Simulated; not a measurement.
The pair A = PH3 (SMILES P) (first 4 atoms), B = CH2O2 (SMILES O=CO); geometry from B3LYP-D3(BJ)/def2-TZVP.
(charge 0, multiplicity 1):
```xyz
9

P     -0.24574    -0.09857     0.36338
H      0.62911    -1.20415     0.49038
H     -1.41157    -0.86927     0.58844
H     -0.33039    -0.20012    -1.05035
O     -0.19918    -0.73926     3.53123
C      0.00232     0.38698     3.88915
O      0.12675     0.77613     5.16752
H      0.11158     1.24716     3.21840
H      0.02443    -0.01067     5.72887
```

Cores are frozen in the correlated methods. MP2 and its Hartree–Fock in aug-cc-pV(T+d)Z are density fitted.

The values were computed with an electronic-structure code (Gaussian orbitals).

The counterpoise-corrected interaction energy is E(AB) − E(A in the pair's basis) − E(B in the pair's basis). Total energies (hartree):

```
level                              AB  A in the pair's basis  B in the pair's basis
-----------------------  ------------  ---------------------  ---------------------
HF/aug-cc-pV(D+d)Z       -531.2763342           -342.4778144           -188.7977491
MP2/aug-cc-pV(D+d)Z      -531.9496664           -342.6202877           -189.3264555
HF/aug-cc-pV(T+d)Z       -531.3357344           -342.4906183           -188.8444052
MP2/aug-cc-pV(T+d)Z      -532.1540850           -342.6640356           -189.4866719
CCSD(T)/aug-cc-pV(D+d)Z  -532.0137717           -342.6550168           -189.3559701
```

Problem. Work out the counterpoise-corrected interaction energy at the basis-set limit: extrapolate the MP2 correlation part as X⁻³, take Hartree–Fock from the larger set, and add the CCSD(T) − MP2 difference of aug-cc-pV(D+d)Z.

Solution. 
1. Differences (1 hartree = 627.509 kcal/mol): HF/aug-cc-pV(D+d)Z -0.484; MP2/aug-cc-pV(D+d)Z -1.834; HF/aug-cc-pV(T+d)Z -0.446; MP2/aug-cc-pV(T+d)Z -2.119; CCSD(T)/aug-cc-pV(D+d)Z -1.748.
2. Correlation parts, MP2 less HF: -1.351 in aug-cc-pV(D+d)Z (X = 2), -1.673 in aug-cc-pV(T+d)Z (X = 3).
3. Limit (3³·(-1.673) − 2³·(-1.351))/(3³ − 2³) = -1.809; with HF/aug-cc-pV(T+d)Z it gives -2.255.
4. CCSD(T) less MP2 in aug-cc-pV(D+d)Z: 0.087.
Result: -2.17 kcal/mol, against -1.83 at MP2/aug-cc-pV(D+d)Z. It is an estimate of this method's limit, not of the exact value.

The program is a quantum-chemistry and plane-wave code.
